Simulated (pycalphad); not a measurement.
Phase fractions of Al-65.56Sn (wt.%)

CALPHAD calculation (pycalphad, COST 507 light-alloy database (1999)), 1 atm. The database dates from 1999; later assessments differ in places, in temperatures and in the compounds included. Amounts are mole fractions of atoms.

| T (°C) | LIQUID | FCC_A1 | BCT_A5 |
|---|---|---|---|
| 602 | 1.000 | - | - |
| 552 | 0.512 | 0.488 | - |
| 502 | ___ | ___ | - |
| 452 | 0.368 | 0.632 | - |
| 402 | 0.342 | 0.658 | - |
| 352 | 0.326 | 0.674 | - |
| 302 | 0.316 | 0.684 | - |
| 252 | 0.310 | 0.690 | - |
| 202 | - | ___ | ___ |
| 152 | - | 0.697 | 0.303 |
| 102 | - | 0.698 | 0.302 |

Fill in the missing entries.


- 502, LIQUID: 0.413
- 502, FCC_A1: 0.587
- 202, FCC_A1: 0.696
- 202, BCT_A5: 0.304

FCC_A1 is fcc; BCT_A5 is bct (Sn).
